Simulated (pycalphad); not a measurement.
**Effect of Zn content in Cu-Zn**

Source of the numbers: pycalphad with the COST 507 light-alloy database (1999); pressure 1 atm. No gas phase is included, though pure Zn would boil below 1074 °C. The data set is of 1999 and partly superseded. Phase fractions are per mole of atoms. Diffusion is slow at the low end, where real alloys seldom reach equilibrium.

```csv
alloy,liquidus (°C),first solid,solidus (°C),phases at 127 °C
Cu-3.14Zn (at.%),1074,fcc,1069,fcc 1.00
Cu-6.29Zn (at.%),1062,fcc,1053,fcc 1.00
Cu-12.58Zn (at.%),1035,fcc,1019,fcc 1.00
Cu-18.87Zn (at.%),1005,fcc,983,fcc 1.00
Cu-25.16Zn (at.%),973,fcc,945,fcc 1.00
```
